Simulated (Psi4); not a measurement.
H5Ge2 (SMILES [GeH2][GeH3]), doublet, geometry from GFN2-xTB, atoms displaced at random by about 0.03 Å a coordinate; B3LYP/STO-3G, gradient (Psi4).

Psi4 was given this input:
```
memory 2 GB

molecule {
0 2
  Ge    1.24749129    0.06476764    0.20723062
  Ge   -1.18655435   -0.05573015   -0.13820799
  H     1.75491213    0.61913463   -1.13132473
  H     1.72577253   -1.39394453   -0.09287072
  H    -1.87039855   -0.73385325    0.99410249
  H    -1.75095460    1.35769396   -0.25203944
  H    -1.60094922   -0.90807221   -1.37066512
symmetry c1
no_reorient
no_com
}

set basis sto-3g
set reference uks

gradient('b3lyp')
print_variables()
```

Problem. Predict the main parts of the log of this Psi4 run.

Solution. 
```
gradient() will perform analytic gradient computation.

   => Loading Basis Set <=

    Name: STO-3G
    Role: ORBITAL
    Keyword: BASIS

         ---------------------------------------------------------
                                   SCF
               by Justin Turney, Rob Parrish, Andy Simmonett
                          and Daniel G. A. Smith
                              UKS Reference
         ---------------------------------------------------------

  ==> Geometry <==

    Molecular point group: c1
    Full point group: C1

    Geometry (in Angstrom), charge = 0, multiplicity = 2:

       Center              X                  Y                   Z               Mass
    ------------   -----------------  -----------------  -----------------  -----------------
         GE           1.247491290000     0.064767640000     0.207230620000    73.921177761000
         GE          -1.186554350000    -0.055730150000    -0.138207990000    73.921177761000
         H            1.754912130000     0.619134630000    -1.131324730000     1.007825032230
         H            1.725772530000    -1.393944530000    -0.092870720000     1.007825032230
         H           -1.870398550000    -0.733853250000     0.994102490000     1.007825032230
         H           -1.750954600000     1.357693960000    -0.252039440000     1.007825032230
         H           -1.600949220000    -0.908072210000    -1.370665120000     1.007825032230

  Running in c1 symmetry.

  Rotational constants: A =      1.58489  B =      0.06918  C =      0.06896 [cm^-1]
  Rotational constants: A =  47513.82383  B =   2074.07346  C =   2067.48156 [MHz]
  Nuclear repulsion =  302.921855073461586

  Charge       = 0
  Multiplicity = 2
  Electrons    = 69
  Nalpha       = 35
  Nbeta        = 34

  ==> Algorithm <==

  SCF Algorithm Type is DF.
  DIIS enabled.
  MOM disabled.
  Fractional occupation disabled.
  Guess Type is SAD.
  Energy threshold   = 1.00e-08
  Density threshold  = 1.00e-08
  Integral threshold = 1.00e-12

  ==> Primary Basis <==

  Basis Set: STO-3G
    Blend: STO-3G
    Number of shells: 21
    Number of basis functions: 41
    Number of Cartesian functions: 43
    Spherical Harmonics?: true
    Max angular momentum: 2

  ==> DFT Potential <==

   => LibXC <=

    Version 7.1.2
    S. Lehtola, C. Steigemann, M. J. T. Oliveira, and M. A. L. Marques,  SoftwareX 7, 1–5 (2018) (10.1016/j.softx.2017.11.002)

   => Composite Functional: B3LYP <=

    B3LYP Hyb-GGA Exchange-Correlation Functional

    P. J. Stephens, F. J. Devlin, C. F. Chabalowski, and M. J. Frisch,  J. Phys. Chem. 98, 11623 (1994) (10.1021/j100096a001)

    Deriv               =              1
    GGA                 =           TRUE
    Meta                =          FALSE

    Exchange Hybrid     =           TRUE
    MP2 Hybrid          =          FALSE

   => Exchange Functionals <=

    0.0800   Slater exchange
    0.7200         Becke 88

   => Exact (HF) Exchange <=

    0.2000               HF

   => Correlation Functionals <=

    0.1900   Vosko, Wilk & Nusair (VWN5_RPA)
    0.8100   Lee, Yang & Parr

   => LibXC Density Thresholds  <==

    XC_HYB_GGA_XC_B3LYP:  1.00E-15

   => Molecular Quadrature <=

    Radial Scheme          =       TREUTLER
    Pruning Scheme         =           NONE
    Nuclear Scheme         =       TREUTLER

    Blocking Scheme        =         OCTREE
    BS radius alpha        =              1
    Pruning alpha          =              1
    Radial Points          =             75
    Spherical Points       =            302
    Total Points           =         149025
    Total Blocks           =           1165
    Max Points             =            256
    Max Functions          =             36
    Weights Tolerance      =       1.00E-15

   => Loading Basis Set <=

    Name: (STO-3G AUX)
    Role: JKFIT
    Keyword: DF_BASIS_SCF

  ==> Integral Setup <==

  SCF_SUBTYPE=INCORE selected. In-core MEM_DF algorithm will be used.
  Using in-core AOs.

  ==> MemDFJK: Density-Fitted J/K Matrices <==

    J tasked:                   Yes
    K tasked:                   Yes
    wK tasked:                   No
    Algorithm:                 Core
    Schwarz Cutoff:           1E-12
    Mask sparsity (%):      13.6823
    Fitting Condition:        1E-10

   => Auxiliary Basis Set <=

  Basis Set: (STO-3G AUX)
    Blend: DEF2-UNIVERSAL-JKFIT
    Number of shells: 150
    Number of basis functions: 622
    Number of Cartesian functions: 842
    Spherical Harmonics?: true
    Max angular momentum: 5

  Minimum eigenvalue in the overlap matrix is 2.7370164825E-01.
  Reciprocal condition number of the overlap matrix is 1.4034403400E-01.
    Using symmetric orthogonalization.

  ==> Pre-Iterations <==

  SCF Guess: Superposition of Atomic Densities via on-the-fly atomic UHF (no occupation information).

   -------------------------
    Irrep   Nso     Nmo
   -------------------------
     A         41      41
   -------------------------
    Total      41      41
   -------------------------

  ==> Iterations <==

                           Total Energy        Delta E     RMS |[F,P]|

   @DF-UKS iter SAD: -4104.84909340106879   -4.10485e+03   0.00000e+00
   @DF-UKS iter   1: -4108.46010547169953   -3.61101e+00   2.07311e-02 DIIS/ADIIS
   @DF-UKS iter   2: -4106.80983547616870    1.65027e+00   5.03153e-02 DIIS/ADIIS
   @DF-UKS iter   3: -4108.56079211227734   -1.75096e+00   1.76954e-02 DIIS/ADIIS
   @DF-UKS iter   4: -4109.01552363057817   -4.54732e-01   4.53704e-03 DIIS/ADIIS
   @DF-UKS iter   5: -4109.04201303808350   -2.64894e-02   1.36006e-03 DIIS/ADIIS
   @DF-UKS iter   6: -4109.04495667067931   -2.94363e-03   2.91231e-04 DIIS/ADIIS
   @DF-UKS iter   7: -4109.04515897911551   -2.02308e-04   5.98325e-05 DIIS
   @DF-UKS iter   8: -4109.04520673926709   -4.77602e-05   3.69301e-05 DIIS
   @DF-UKS iter   9: -4109.04523711726597   -3.03780e-05   2.45330e-05 DIIS
   @DF-UKS iter  10: -4109.04525775385446   -2.06366e-05   1.09079e-05 DIIS
[...]
  @DF-UKS Final Energy: -4109.04525971269686
[...]
    One-Electron Energy =               -6366.1570446061832627
    Two-Electron Energy =                2083.8360170194687271
    DFT Exchange-Correlation Energy =    -129.6460871994440254
    Empirical Dispersion Energy =           0.0000000000000000
    VV10 Nonlocal Energy =                  0.0000000000000000
    Total Energy =                      -4109.0452597126968612

  UHF NO Occupations:
  HONO-2 :   33  A 1.9998291
  HONO-1 :   34  A 1.9997863
  HONO-0 :   35  A 1.0000000
  LUNO+0 :   36  A 0.0002137
  LUNO+1 :   37  A 0.0001709
  LUNO+2 :   38  A 0.0000800
  LUNO+3 :   39  A 0.0000124

Computation Completed

Properties will be evaluated at   0.000000,   0.000000,   0.000000 [a0]

Properties computed using the SCF density matrix

 Multipole Moments:

 ------------------------------------------------------------------------------------
     Multipole            Electronic (a.u.)      Nuclear  (a.u.)        Total (a.u.)
 ------------------------------------------------------------------------------------

 L = 1.  Multiply by 2.5417464519 to convert [e a0] to [Debye]
 Dipole X            :         -0.3184793            0.3937516            0.0752723
 Dipole Y            :          1.5657450           -1.4547900            0.1109550
 Dipole Z            :         -0.4949543            0.6726039            0.1776495
 Magnitude           :                                                    0.2225675

 ------------------------------------------------------------------------------------

         ------------------------------------------------------------
                                   SCF GRAD
                          Rob Parrish, Justin Turney,
                       Andy Simmonett, and Alex Sokolov
         ------------------------------------------------------------

  ==> Geometry <==

    Molecular point group: c1
    Full point group: C1

    Geometry (in Angstrom), charge = 0, multiplicity = 2:

       Center              X                  Y                   Z               Mass
    ------------   -----------------  -----------------  -----------------  -----------------
         GE           1.247491290000     0.064767640000     0.207230620000    73.921177761000
         GE          -1.186554350000    -0.055730150000    -0.138207990000    73.921177761000
         H            1.754912130000     0.619134630000    -1.131324730000     1.007825032230
         H            1.725772530000    -1.393944530000    -0.092870720000     1.007825032230
         H           -1.870398550000    -0.733853250000     0.994102490000     1.007825032230
         H           -1.750954600000     1.357693960000    -0.252039440000     1.007825032230
         H           -1.600949220000    -0.908072210000    -1.370665120000     1.007825032230

  Nuclear repulsion =  302.921855073461586

  ==> Basis Set <==

  Basis Set: STO-3G
    Blend: STO-3G
    Number of shells: 21
    Number of basis functions: 41
    Number of Cartesian functions: 43
    Spherical Harmonics?: true
    Max angular momentum: 2

  ==> DFJKGrad: Density-Fitted SCF Gradients <==

    Gradient:                    1
    J tasked:                  Yes
    K tasked:                  Yes
    wK tasked:                  No
    Integrals threads:           1
    Schwarz Cutoff:          1E-12
    Fitting Condition:       1E-10

   => Auxiliary Basis Set <=

  Basis Set: (STO-3G AUX)
    Blend: DEF2-UNIVERSAL-JKFIT
    Number of shells: 150
    Number of basis functions: 622
    Number of Cartesian functions: 842
    Spherical Harmonics?: true
    Max angular momentum: 5

  ==> DFT Potential <==

   => LibXC <=

    Version 7.1.2
    S. Lehtola, C. Steigemann, M. J. T. Oliveira, and M. A. L. Marques,  SoftwareX 7, 1–5 (2018) (10.1016/j.softx.2017.11.002)

   => Composite Functional: B3LYP <=

    B3LYP Hyb-GGA Exchange-Correlation Functional

    P. J. Stephens, F. J. Devlin, C. F. Chabalowski, and M. J. Frisch,  J. Phys. Chem. 98, 11623 (1994) (10.1021/j100096a001)

    Deriv               =              1
    GGA                 =           TRUE
    Meta                =          FALSE

    Exchange Hybrid     =           TRUE
    MP2 Hybrid          =          FALSE

   => Exchange Functionals <=

    0.0800   Slater exchange
    0.7200         Becke 88

   => Exact (HF) Exchange <=

    0.2000               HF

   => Correlation Functionals <=

    0.1900   Vosko, Wilk & Nusair (VWN5_RPA)
    0.8100   Lee, Yang & Parr

   => LibXC Density Thresholds  <==

    XC_HYB_GGA_XC_B3LYP:  1.00E-15

   => Molecular Quadrature <=

    Radial Scheme          =       TREUTLER
    Pruning Scheme         =           NONE
    Nuclear Scheme         =       TREUTLER

    Blocking Scheme        =         OCTREE
    BS radius alpha        =              1
    Pruning alpha          =              1
    Radial Points          =             75
    Spherical Points       =            302
    Total Points           =         149025
    Total Blocks           =           1165
    Max Points             =            256
    Max Functions          =             36
    Weights Tolerance      =       1.00E-15

  -Total Gradient:
     Atom            X                  Y                   Z
    ------   -----------------  -----------------  -----------------
       1        0.018129046104     0.043754361637     0.076780914358
       2        0.004944333132    -0.000851862994     0.000608991417
       3        0.009591853486     0.004871662597    -0.042508572056
       4        0.010844760380    -0.042158876233    -0.020415404229
       5       -0.014236103986    -0.016231031476     0.022840419325
       6       -0.013215289248     0.039804928694    -0.001228852395
       7       -0.016050746039    -0.029182316048    -0.036077205673

  Variable Map:
  ----------------------------------------------------------------------------
[...]
  Array Variable Map:
  ----------------------------------------------------------------------------
[...]
[...]
```
